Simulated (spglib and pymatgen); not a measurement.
```cif
data_B16Ce8Ir16
_chemical_formula_sum 'Ce8 B16 Ir16'
_space_group_name_H-M_alt 'Fddd :1'
_space_group_IT_number 70
_space_group_name_Hall 'F 2 2 -1d'
_cell_length_a 6.00581
_cell_length_b 9.42184
_cell_length_c 10.69582
_cell_angle_alpha 90.000
_cell_angle_beta 90.000
_cell_angle_gamma 90.000
loop_
_atom_site_label
_atom_site_type_symbol
_atom_site_symmetry_multiplicity
_atom_site_Wyckoff_symbol
_atom_site_fract_x
_atom_site_fract_y
_atom_site_fract_z
_atom_site_occupancy
Ce1 Ce 8 b 0.50000 0.50000 0.50000 1
B1 B 16 f 0.00000 0.17782 0.00000 1
Ir1 Ir 16 g 0.00000 0.00000 0.12984 1
```

Task: Decompose the zone-centre vibrations into irreducible representations and say which are IR or Raman active.

Result: Point group mmm, 10 atoms in the primitive cell, 30 modes. Γ = 2Ag + 4B1g + 4B2g + 5B3g + 2Au + 4B1u + 4B2u + 5B3u. Acoustic: B1u + B2u + B3u. IR active: 3B1u + 3B2u + 4B3u. Raman active: 2Ag + 4B1g + 4B2g + 5B3g. Silent: 2Au. (Labels as in phonopy's character tables, standard setting.)

The structure is the DFT-relaxed one (GGA, GGA+U or r2SCAN) of Materials Project entry mp-8680. (spglib and pymatgen; tolerance 0.01 Å.)
